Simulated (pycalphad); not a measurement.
An equivalent pycalphad script:

```python
from pycalphad import Database, equilibrium, calculate, variables as v
import numpy as np
db = Database('COST507.tdb')
comps = ['AL', 'FE', 'MN', 'VA']
phases = ['AL11MN4', 'AL12MN', 'AL13FE4', 'AL2FE', 'AL4MN', 'AL5FE2', 'AL5FE4', 'AL6MN', 'AL8MN5_D810', 'BCC_B2', 'CBCC_A12', 'CUB_A13', 'FCC_A1', 'HCP_A3', 'LIQUID']
eq = equilibrium(db, comps, phases, {v.X('FE'): 0.0138, v.X('MN'): 0.0008, v.T: np.arange(1850, 499, -75), v.P: 101325, v.N: 1}, output=['HM', 'SM'])
```

CALPHAD calculation (pycalphad, COST 507 light-alloy database (1999)), 1 atm. The database dates from 1999; later assessments differ in places, in temperatures and in the compounds included. Amounts are mole fractions of atoms. Kinetics are ignored, which matters at the lower temperatures.

Results at three of the temperatures:

```
T = 1400.00 K, P = 101325 Pa, N = 1 mol of atoms
G = -76075 J/mol, H = 42441 J/mol, S = 84.65 J/(mol K)  (SER reference)
chemical potentials (J/mol): Al -74564, Fe -177316, Mn -190557
phase             fraction      x(Al)      x(Fe)      x(Mn)
LIQUID              1.0000     0.9854     0.0138     0.0008
```

```
T = 1325.00 K, P = 101325 Pa, N = 1 mol of atoms
G = -69791 J/mol, H = 40054 J/mol, S = 82.90 J/(mol K)  (SER reference)
chemical potentials (J/mol): Al -68298, Fe -169980, Mn -181309
phase             fraction      x(Al)      x(Fe)      x(Mn)
LIQUID              1.0000     0.9854     0.0138     0.0008
```

```
T = 1250.00 K, P = 101325 Pa, N = 1 mol of atoms
G = -63642 J/mol, H = 37668 J/mol, S = 81.05 J/(mol K)  (SER reference)
chemical potentials (J/mol): Al -62166, Fe -162798, Mn -172248
phase             fraction      x(Al)      x(Fe)      x(Mn)
LIQUID              1.0000     0.9854     0.0138     0.0008
```

Changes of the phase set, refined by bisection:

```json
[
 {"T (K)": "977.8", "phases above": "LIQUID", "phases below": "AL13FE4 + LIQUID"},
 {"T (K)": "927.3", "phases above": "AL13FE4 + LIQUID", "phases below": "AL13FE4 + FCC_A1"},
 {"T (K)": "629.8", "phases above": "AL13FE4 + FCC_A1", "phases below": "AL13FE4 + AL6MN + FCC_A1"}
]
```

Database names, with the compositions (at.%) that they take in these runs: AL13FE4: Al 76 Fe 22 Mn 1; AL6MN: Al 86 Fe 10 Mn 4. FCC_A1 is fcc.
